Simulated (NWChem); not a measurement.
CH$_{5}$FO$_{2}$Si; SMILES OC[Si@H](O)F

```xyz
10

O     -0.0067    -2.1778     0.0148
C     -0.8490    -1.0659    -0.2135
Si     0.0008     0.4984     0.3641
O     -0.7585     1.8054    -0.2967
F      1.5180     0.3639    -0.2290
H      0.8346    -2.0000    -0.4216
H     -1.1543    -0.9638    -1.2756
H     -1.7810    -1.2331     0.3511
H      0.1614     0.6338     1.8365
H     -0.5175     2.6844     0.0089
```
Atoms are numbered in this order, from 1.

Computed with NWChem. Pople sets run with spherical d functions. Coordinates come from a PBE0/def2-SVP optimisation. B3LYP is NWChem's, with the RPA form of VWN correlation. Vertical excitations in the gas phase; the lowest state need not have the same character in each row.

```json
[
 {"level": "PBE/6-31+G*, full TDDFT", "lowest excitation, singlet (eV)": "5.29", "oscillator strength of that lowest state": "0.005", "lowest state with f > 0.02, singlet (eV)": "6.12", "oscillator strength of that bright state": "0.020", "orbital gap (eV)": "5.23"},
 {"level": "B3LYP/6-31+G*, full TDDFT", "lowest excitation, singlet (eV)": "___", "oscillator strength of that lowest state": "0.006", "lowest state with f > 0.02, singlet (eV)": "___", "oscillator strength of that bright state": "0.029", "orbital gap (eV)": "___"},
 {"level": "PBE0/6-31+G*, full TDDFT", "lowest excitation, singlet (eV)": "6.36", "oscillator strength of that lowest state": "0.005", "lowest state with f > 0.02, singlet (eV)": "7.12", "oscillator strength of that bright state": "0.033", "orbital gap (eV)": "7.52"}
]
```

Problem. Some entries are withheld; supply them.

Solution. 
- B3LYP/6-31+G*, full TDDFT, lowest excitation, singlet (eV): 6.14
- B3LYP/6-31+G*, full TDDFT, lowest state with f > 0.02, singlet (eV): 6.88
- B3LYP/6-31+G*, full TDDFT, orbital gap (eV): 6.99
